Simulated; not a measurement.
System: SiH3S2, charge 0, doublet. SiH3S2 (SMILES S[SiH]S, doublet).
B3LYP-D3(BJ)/def2-TZVP minimum from the program:
```
Si
H 1 1.4850
S 1 2.1531 2 103.84
H 3 1.3442 1 95.57 2 178.86
S 1 2.1531 2 103.84 3 -123.28
H 5 1.3442 1 95.57 2 -178.86
```
Charge 0, spin multiplicity 2.

Atomisation energy term by term, kcal/mol (programs: the program). Open shells are spin-unrestricted; no spin-orbit coupling. Cores are frozen in correlated methods. Rows without X2C or -DK are non-relativistic. CBS(X,Y): correlation extrapolated as X^-3, Hartree-Fock from the larger set. A bracket is a step between two methods taken in the basis named. 'core' is core correlation in cc-pwCVTZ (1s frozen past Ne), 'X2C' scalar relativity in cc-pVTZ-DK, both at CCSD(T). Where a partner has so few electrons that a lower coupled-cluster level is exact, that level stands in.

| term | basis | kcal/mol |
|---|---|---|
| Hartree-Fock | cc-pV(Q+d)Z | 280.86 |
| CCSD correlation | CBS(cc-pV(T+d)Z,cc-pV(Q+d)Z) | 109.36 |
| (T) | CBS(cc-pV(T+d)Z,cc-pV(Q+d)Z) | 8.66 |
| CCSDT(Q) - CCSD(T) | cc-pV(D+d)Z | 0.67 |
| core correlation | cc-pwCVTZ | 0.49 |
| scalar relativity | X2C, cc-pVTZ-DK | -1.23 |
| sum: De |  | 398.8 |
